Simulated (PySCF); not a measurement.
Gas-phase reaction: SiCl₂F₂ + 2 Cl → SiCl₄ + F₂

Computed with PySCF (xtb for GFN2) and rigid-rotor harmonic-oscillator thermochemistry at 1 bar. † marks an energy on the PBE0/def2-TZVP geometry and frequencies; other levels use their own. MP2 freezes the core. 6-31G* has spherical d functions here. Open shells (unrestricted): Cl (multiplicity 2); the rest are closed-shell singlets. GFN2 has no spin-polarisation term. Spin-orbit splitting is ignored; it lowers the true energy and changes the entropy of Cl. B3LYP is the form with VWN-RPA correlation. MP2 isn't extrapolated to the basis-set limit.

```csv
level,"ΔH°(298 K), kJ"
B3LYP/6-31G*,242
BLYP/def2-TZVP†,215
GFN2-xTB,(withheld)
HF/6-31G*,(withheld)
M06-2X/def2-TZVP†,240
MP2/def2-TZVPP†,(withheld)
PBE0/def2-QZVP†,213
PBE0/def2-SVP†,181
r2SCAN/def2-TZVP†,207
ωB97X-V/def2-TZVP†,(withheld)
```

Problem. What belongs in the gaps?

Solution. 
- GFN2-xTB, ΔH°(298 K), kJ: 118
- HF/6-31G*, ΔH°(298 K), kJ: 449
- MP2/def2-TZVPP†, ΔH°(298 K), kJ: 234
- ωB97X-V/def2-TZVP†, ΔH°(298 K), kJ: 210
